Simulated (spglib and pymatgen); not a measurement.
**HgPd₃ in Pm-3m**

Space group Pm-3m (No. 221); a = 4.019 Å, b = 4.019 Å, c = 4.019 Å, α = 90.00°, β = 90.00°, γ = 90.00°

| atom | site | symmetry | x | y | z |
|---|---|---|---|---|---|
| Hg | 1a | m-3m | 0.0000 | 0.0000 | 0.0000 |
| Pd | 3c | 4/mm.m | 0.0000 | 0.5000 | 0.5000 |

Question: Describe the stacking of atomic layers parallel to (001) and the surface mesh of an ideal cut.

Answer: Surface mesh 4.019 Å × 4.019 Å, angle 90.0°, area 16.16 Å². The stacking repeats (up to a lateral shift) every 4.019 Å. Layers (atoms within 0.1 Å grouped), per mesh:

```json
[
 {"layer": "1", "height (Å)": "0.00", "atoms": "Hg Pd", "gap to next (Å)": "2.01"},
 {"layer": "2", "height (Å)": "2.01", "atoms": "Pd2", "gap to next (Å)": "2.01"}
]
```

Coordinates from mp-863720 of the Materials Project (computed, not measured). Worked out with spglib and pymatgen to 0.01 Å.
